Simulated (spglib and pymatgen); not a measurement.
```cif
data_Na2O12Si4Ti2
_chemical_formula_sum 'Na2 Ti2 Si4 O12'
_space_group_name_H-M_alt 'P-1'
_space_group_IT_number 2
_space_group_name_Hall '-P 1'
_cell_length_a 5.31464
_cell_length_b 6.65080
_cell_length_c 6.65440
_cell_angle_alpha 83.547
_cell_angle_beta 77.899
_cell_angle_gamma 77.959
loop_
_atom_site_label
_atom_site_type_symbol
_atom_site_symmetry_multiplicity
_atom_site_Wyckoff_symbol
_atom_site_fract_x
_atom_site_fract_y
_atom_site_fract_z
_atom_site_occupancy
Na1 Na 2 i 0.24710 0.19480 0.29980 1
Ti1 Ti 2 i 0.74920 0.41060 0.08850 1
Si1 Si 2 i 0.25860 0.69930 0.38620 1
Si2 Si 2 i 0.24140 0.11480 0.79880 1
O1 O 2 i 0.19560 0.60800 0.62230 1
O2 O 2 i 0.34780 0.53400 0.20650 1
O3 O 2 i 0.51550 0.15670 0.64100 1
O4 O 2 i 0.01580 0.14180 0.65450 1
O5 O 2 i 0.15040 0.29460 0.96420 1
O6 O 2 i 0.69430 0.12070 0.10760 1
```

Problem. Do the factor-group analysis of the Γ-point phonons.

Solution. Point group -1, 20 atoms in the primitive cell, 60 modes. Γ = 30Ag + 30Au. Acoustic: 3Au. IR active: 27Au. Raman active: 30Ag. Silent: none. (Labels as in phonopy's character tables, standard setting.)

Coordinates from mp-1105550 of the Materials Project (computed, not measured). (spglib and pymatgen; tolerance 0.01 Å.)
